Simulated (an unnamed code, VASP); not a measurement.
# Cross-check of PbO2 between VASP and the unnamed code

One calculation is typed for both programs; each brings its own data sets and cutoff. How far apart do they land? The cell comes out of the VASP series on this material, whose earlier steps may have relaxed, scaled or displaced it; both programs get it as it stands.

Program: the unnamed code. Level of theory: plane waves, with VASP 6.6.1 beside it; zone-centre phonons at PBE with D4. Results are calculated unless marked as measured.

### 1. The starting structure

Symmetry: P4_2/mnm, No. 136, tetragonal system. Conventional cell: a = 5.023 Å, b = 5.023 Å, c = 3.443 Å, α = 90.00°, β = 90.00°, γ = 90.00°. Pb has 6 O at 2.18 to 2.20 Å nearest. Nearest to O lie 3 Pb at 2.18 to 2.20 Å. Farther neighbours and most contacts between anions are not listed.

### 2. The unnamed code: zone-centre phonons, PBE with D4

The unnamed code runs on its default PAW (the set named soft_2) files.

Second derivatives magnify differences that forces hide, and they need a tight electronic threshold.

File input.yaml:

```yaml
crystal:
  lattice:
    - [5.0233850701, 0.0, 0.0]
    - [0.0, 5.0233850701, 0.0]
    - [0.0, 0.0, 3.442678564]
  atoms:
    - { symbol: Pb, position: [0.5, 0.5, 0.5] }
    - { symbol: Pb, position: [0.0, 0.0, 0.0] }
    - { symbol: O, position: [0.6926567864, 0.6926567864, 0.0] }
    - { symbol: O, position: [0.8073432136, 0.1926567864, 0.5] }
    - { symbol: O, position: [0.1926567864, 0.8073432136, 0.5] }
    - { symbol: O, position: [0.3073432136, 0.3073432136, 0.0] }
hamiltonian:
  xc: pbe
  pseudopotentials: { kind: paw }
  dispersion: d4
kpoints:
  mp_grid: { grid: [6, 6, 9] }
scf:
  occupations: { method: methfessel_paxton, width: 0.2 }
phonons:
  method: dfpt
  qpoints: [[0, 0, 0]]
```

Run with:

```bash
dft run input.yaml --threads 4 --pin off --max-ram 9216MiB --backend cpu --events-out ev --progress --plain --runs-dir out
```

Numbers of over 12 decimals in the logs are rounded to 6 here.

Output:

```text
zone centre: on kpoints.mp_grid the ground state, and the responses unless they are solved on pairs of k-points, stand on 100 of the mesh's 324 k-points, reduced under 2 symmetry operations, with k and −k counted as one. Each operation leaves every solved displacement unchanged or reverses it
Engine: dft, aarch64-unknown-linux-gnu
Pseudopotentials: kind: paw
Pseudopotential: Pb, paw, valence charge 14, recommended cutoff 420 eV (normal), Pb.paw
Pseudopotential: O, paw, valence charge 6, recommended cutoff 420 eV (normal), O.paw
Functional definition: PBE
  parameter kappa = 0.804
  parameter beta = 0.066725
  exchange = pbe_x(kappa = kappa, mu = beta*pi^2/3)
  correlation = pbe_c(beta = beta)
Crystal: 6 atoms, lattice volume = 86.874 Å³
Basis set: ecut = 420 eV, 1711 PW (Γ), exchange–correlation on 72×72×48 points (8 copies of the dense FFT grid, shifted against one another)
Bands: 32, of which v1, the nominal top of the filled ones, is band 26 counted from 1 (25 counted from 0)
Symmetry: 16 space group operations
k-points: 100 of 324 (irreducible under 2 space group operations, time reversal used)
Non-local potential: Pb, projectors of the file, l = 0: 2, l = 1: 2, l = 2: 2, l = 3: 2
Non-local potential: O, projectors of the file, l = 0: 2, l = 1: 2, l = 2: 1
PAW form: soft (Blöchl's): semilocal exchange-correlation on the pseudo side does not see the compensation charge
PAW one-centre angular grid: Pb, 590 points (default); XC on 64 Gauss nodes
PAW one-centre angular grid: O, 110 points (default); XC on 64 Gauss nodes
Initial density: superposition of atomic densities (neutral atoms: chi_scale 0, normalization atom), corrected by the library's trained network
Initial wavefunctions: pseudopotential atomic-orbital guess
Functional: x = pbe(κ = 0.804, μ = 0.219515), c = pbe(β = 0.066725)
SCF iter   1: F=—  HF=-26078.958792 eV  |F-HF|=—  |Δ(HF+E_count)|=         —  Δρ=3.46e-3  dr2=8.63e-3  ethr=1.77e-3  ⟨swp⟩=6.1  Hψ=14186  notcnv=0
preconditioner: auto → Kerker (q_TF=auto, 2.505 Å⁻¹)  [metal: Δε(μ)=0.071 eV  Ē_g=16.082 eV  σ=0.200 eV  W_gap=0.30  n_scr=22 (ndim 8)  ℏωp=28.7 eV  f_vac=0.061  D(μ)=0.63/eV (n_scr^D=0)]
SCF iter   2: F=—  HF=-26078.959169 eV  |F-HF|=—  |Δ(HF+E_count)|=   3.77e-4  S|Δr|=    0.00e0  Δρ=1.41e-3  dr2=1.18e-3  ethr=1.66e-5  ⟨swp⟩=2.1  Hψ=6459  notcnv=0  defer=2
SCF iter   3: F=—  HF=-26078.959559 eV  |F-HF|=—  |Δ(HF+E_count)|=   3.90e-4  S|Δr|=    0.00e0  Δρ=7.08e-4  dr2=5.03e-4  ethr=2.27e-6  ⟨swp⟩=1.1  Hψ=3064  notcnv=0  defer=2
SCF iter   4: F=—  HF=-26078.959789 eV  |F-HF|=—  |Δ(HF+E_count)|=   2.29e-4  S|Δr|=    0.00e0  Δρ=1.88e-4  dr2=4.39e-5  ethr=9.68e-7  ⟨swp⟩=2.0  Hψ=4201  notcnv=0  defer=2
SCF iter   5: F=—  HF=-26078.959819 eV  |F-HF|=—  |Δ(HF+E_count)|=   3.00e-5  S|Δr|=    0.00e0  Δρ=4.85e-5  dr2=3.79e-6  ethr=8.45e-8  ⟨swp⟩=2.2  Hψ=4633  notcnv=0  defer=2
SCF iter   6: F=—  HF=-26078.959818 eV  |F-HF|=—  |Δ(HF+E_count)|=   1.23e-6  S|Δr|=    0.00e0  Δρ=2.01e-5  dr2=5.89e-7  ethr=7.29e-9  ⟨swp⟩=2.6  Hψ=5542  notcnv=0  defer=2
SCF iter   7: F=—  HF=-26078.959818 eV  |F-HF|=—  |Δ(HF+E_count)|=   2.90e-7  S|Δr|=    0.00e0  Δρ=5.21e-6  dr2=3.58e-8  ethr=1.13e-9  ⟨swp⟩=2.6  Hψ=5387  notcnv=0  defer=2
SCF iter   8: F=—  HF=-26078.959818 eV  |F-HF|=—  |Δ(HF+E_count)|=   4.44e-8  S|Δr|=    0.00e0  Δρ=2.22e-6  dr2=3.23e-9  ethr=6.89e-11  ⟨swp⟩=2.6  Hψ=5698  notcnv=0  defer=2
SCF iter   9: F=—  HF=-26078.959818 eV  |F-HF|=—  |Δ(HF+E_count)|=   3.44e-9  S|Δr|=    0.00e0  Δρ=5.17e-7  dr2=2.27e-10  ethr=6.22e-12  ⟨swp⟩=2.0  Hψ=5140  notcnv=0  defer=2
SCF iter  10: F=—  HF=-26078.959818 eV  |F-HF|=—  |Δ(HF+E_count)|=  1.42e-10  S|Δr|=    0.00e0  Δρ=1.74e-7  dr2=2.29e-11  ethr=1.00e-12  ⟨swp⟩=2.8  Hψ=5367  notcnv=0  defer=2
SCF iter  11: F=-26078.959818 eV  HF=-26078.959818 eV  |F-HF|=3.64e-12  |Δ(HF+E_count)|=  1.46e-11  S|Δr|=    0.00e0  Δρ=6.19e-8  dr2=2.60e-12  ethr=1.00e-12  ⟨swp⟩=11.9  Hψ=20190  notcnv=0
SCF 1 converged in 11 iterations: F = -26078.959818 eV  dr2 = 2.60e-12
  greatest PAW one-centre occupation: 0.987 electrons in one spin orbital (limit 2), on the Pb atom at site 1 (counted from 0), in its partial waves of l = 2
DFPT response loops at Γ: preconditioner auto → Kerker (q_TF=auto, 2.505 Å⁻¹) (partly filled bands, converged f_vac=0.055); β = 1.00, the filter's whole step (`scf.mixing.beta` (0.50) is not read by the response loops under this deck's `scf.mixing.preconditioner`; to damp them name `kerker` or `kerker_dos`, under which they read `scf.mixing.beta`, and type it under 1.00, their step now; both keys bind the ground state too); Broyden in place of MSR1
SCF converged after 11 iterations
Stability not checked: this state was not tested for a lower state beside it, because cold or Methfessel-Paxton smearing, or corrected tetrahedra, fill the levels in a way that the test cannot read (fill_not_monotonic; see scf.lower_state_search)
Free energy (F): -26078.959818 eV
Harris-Foulkes:  -26078.959818 eV  (|F-HF|=3.64e-12)
Internal energy: -26078.971576 eV  (E = F + TS)
E sigma→0 (E₀):  -26078.962757 eV
Entropy (-TS):   0.011758 eV (1.960 meV/atom)
Fermi energy:    7.569738 eV
Step filling:    the computed levels leave a gap of 0.0030 eV = 0.0 smearing widths at the electron count; against every level under it full and every level over it empty, smearing changes F+E_penalty+E_count by +1.956 meV and its σ→0 estimate by -0.983 meV
--- Per-component energies (eV) ---
  E_band       = -101.119497
  E_kinetic    = 1278.975323
  E_local      = -3473.090972  (includes V_loc(G=0)·N_el)
  E_nonlocal   = 903.742100
  E_hartree    = 1334.025649
  E_xc         = -726.117457
  E_vxc        = -629.397590  (∫ρ·V_xc dr)
  E_paw        = -21467.112958  (= ΣΔE_a)
  E_vpaw       = -849.409145  (= ΣTr[D̂ρ^β])
  E_aug_tail   = 0.009561  (compensation charges beyond the density's cutoff)
  E_ewald      = -3927.881570
  E_disp       = -1.521251  (pairwise vdW)
  E_smearing   = 0.011758  (= −TS)
  E_closure    = 0.000000  (closes the sum)
  Σ components = -26078.959818   (vs F -26078.959818, Δ=0.00e0)
--- Band table (eV; the first three rows and the last of 100) ---
  k-point 0: bands = [... 22 lower, 6.9736, 6.9736, 7.0378, 7.0378, 7.6820, 11.6536, 13.3970, 13.3970, ... 2 higher]
  k-point 1: bands = [... 22 lower, 6.5552, 7.1077, 7.1077, 7.6040, 7.6070, 11.7450, 13.8322, 13.8322, ... 2 higher]
  k-point 2: bands = [... 22 lower, 5.9271, 7.0793, 7.0793, 7.3944, 8.8696, 11.8741, 14.8502, 14.8502, ... 2 higher]
  k-point 99: bands = [... 22 lower, 6.9776, 6.9776, 7.1086, 7.1086, 10.2846, 10.2846, 15.8609, 15.8609, ... 2 higher]
--- Phonons (Γ-DFPT): 4 representative perturbations + reference, on 100 of 324 k-points (Σ response iterations 12) ---
  k mesh reduced under 2 symmetry operations, with k and −k counted as one. Each operation leaves every solved displacement unchanged or reverses it
  ASR residual: 4.000e-5 → 0.000e0 eV/Å²; symmetrization residual: 5.699e-6 eV/Å²
  pairwise dispersion correction: d4 (s6 = 1.0, s8 = 0.95948085, s9 = 1.0, a1 = 0.38574991, a2_bohr = 4.80688534), with the weights of each atom's references fixed at the reference crystal's, and the forces and stress that the weights' published response gives there kept as a pressure on the atom's counted neighbours (hamiltonian.dispersion)
  ASR residual per site (eV/Å²): 4.00e-5 4.00e-5 3.57e-5 3.57e-5 3.57e-5 3.57e-5
  Γ frequencies (cm⁻¹): -46.47 0.00 0.00 0.00 84.48 125.00 125.00 172.98 172.98 254.54 360.38 360.38 361.02 448.55 471.42 471.42 493.88 604.55
  non-analytic LO–TO correction: not included (Born effective charges unavailable; polar crystals: no LO–TO splitting at Γ)
--- Phonons (arbitrary-q DFPT): 1 explicit q-point ---
  q = [0, 0, 0] (of the zone-centre solve; hermiticity 7.25e-7, symmetrization 9.64e-14): -46.47 -0.00 0.00 0.00 84.48 125.00 125.00 172.98 172.98 254.54 360.38 360.38 361.02 448.55 471.42 471.42 493.88 604.55
  sum rule: each row above includes the acoustic sum rule's correction from the zone centre's row sums; it moved no ω² by more than (0.78 cm⁻¹)²
```

Elapsed: 38 s, on 4 threads of Arm Neoverse V1, shared host; peak memory 1.2 GiB; 2.4 min of CPU time.

In the SCF lines HF is the Harris–Foulkes energy and dr2 the Hartree energy of the density residual, in eV; the loop may stop once dr2 is under the threshold and the program's other checks hold. Hψ counts applications of the Hamiltonian.

(Continued in part 2 of 2.)

[Lines on the potential files, build, host, timing and source positions are cut from VASP's logs without a mark.]

[Logs are printed without paths, hosts, clocks, repeated set-up lines and the standing remarks that a program may print on its own settings, such as how far it seeks lower states.]

[Hosts, paths, dates, database ids (printed as entryN), source tags and the programs' standing remarks are cut or masked in the printed files.]
